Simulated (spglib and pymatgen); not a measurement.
Space group R-3m, hexagonal axes (No. 166); a = 8.667 Å, b = 8.667 Å, c = 12.467 Å, α = 90.00°, β = 90.00°, γ = 120.00°

```csv
atom,site,symmetry,x,y,z
Gd,6c,3m,0.0000,0.0000,0.3390
Fe,9d,.2/m,0.5000,0.5000,0.5000
Fe,18f,.2,0.0000,0.2845,0.0000
Fe,18h,.m,0.5033,0.0065,0.1519
Fe,6c,3m,0.0000,0.0000,0.0946
C,9e,.2/m,0.0000,0.5000,0.0000
```

Task: Do the factor-group analysis of the Γ-point phonons.

Result: Point group -3m, 22 atoms in the primitive cell, 66 modes. Γ = 5A1g + 3A2g + 8Eg + 4A1u + 10A2u + 14Eu. Acoustic: A2u + Eu. IR active: 9A2u + 13Eu. Raman active: 5A1g + 8Eg. Silent: 3A2g + 4A1u. (Labels as in phonopy's character tables, standard setting.)

Coordinates from mp-1191346 of the Materials Project (computed, not measured). (spglib and pymatgen; tolerance 0.01 Å.)
